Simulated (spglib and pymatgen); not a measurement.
```yaml
crystal:
  lattice:
    - [5.91872, 0.00000, 0.00000]
    - [0.00000, 11.47575, 0.00000]
    - [0.00000, 0.00000, 3.52515]
  atoms:
    - { symbol: Er, position: [0.37156, 0.15007, 0.50000] }
    - { symbol: Er, position: [0.62844, 0.84993, 0.50000] }
    - { symbol: Er, position: [0.87156, 0.34993, 0.50000] }
    - { symbol: Er, position: [0.12844, 0.65007, 0.50000] }
    - { symbol: Al, position: [0.36267, 0.40992, 0.50000] }
    - { symbol: Al, position: [0.63733, 0.59008, 0.50000] }
    - { symbol: Al, position: [0.86267, 0.09008, 0.50000] }
    - { symbol: Al, position: [0.13733, 0.90992, 0.50000] }
    - { symbol: B, position: [0.11409, 0.04704, 0.00000] }
    - { symbol: B, position: [0.88591, 0.95296, 0.00000] }
    - { symbol: B, position: [0.61409, 0.45296, 0.00000] }
    - { symbol: B, position: [0.38591, 0.54704, 0.00000] }
    - { symbol: B, position: [0.13332, 0.46924, 0.00000] }
    - { symbol: B, position: [0.86668, 0.53076, 0.00000] }
    - { symbol: B, position: [0.63332, 0.03076, 0.00000] }
    - { symbol: B, position: [0.36668, 0.96924, 0.00000] }
    - { symbol: B, position: [0.02696, 0.19262, 0.00000] }
    - { symbol: B, position: [0.97304, 0.80738, 0.00000] }
    - { symbol: B, position: [0.52696, 0.30738, 0.00000] }
    - { symbol: B, position: [0.47304, 0.69262, 0.00000] }
    - { symbol: B, position: [0.21070, 0.31254, 0.00000] }
    - { symbol: B, position: [0.78930, 0.68746, 0.00000] }
    - { symbol: B, position: [0.71070, 0.18746, 0.00000] }
    - { symbol: B, position: [0.28930, 0.81254, 0.00000] }
```

Q: Give the reciprocal lattice vectors (with 2π) and the volume of the Brillouin zone.

A: rows in 1/Å:
```
1.0616  0.0000  0.0000
0.0000  0.5475  0.0000
0.0000  0.0000  1.7824
```

Zone volume 1.036 Å⁻³.

Q: How many irreducible k-points remain of a Γ-centred 6×4×10 mesh, with time reversal?

A: 72 of 240.

The structure is the DFT-relaxed one (GGA, GGA+U or r2SCAN) of Materials Project entry mp-1213107. Analysis: spglib and pymatgen, 0.01 Å.
